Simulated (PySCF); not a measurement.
1,1-difluoropropane (C3H6F2), SMILES FC(F)CC.

Geometry optimised at B3LYP-D3(BJ)/def2-SVP. Other conformers were not sampled.

All values below come from SMD-B3LYP/def2-SVP (PySCF).

Solvation free energies are E(SMD) − E(gas) at the gas-phase geometry, for 1 M in both phases. In vacuum the dipole moment is 1.99 D.

```
solvent        ΔG(solv) (kcal/mol)  its non-electrostatic (CDS) part  dipole (D)
-------------  -------------------  --------------------------------  ----------
water                         -0.3                               3.5        2.51
cyclohexanone                 -3.2                               0.3        2.46
1-octanol                     -3.2                               0.0        2.43
```
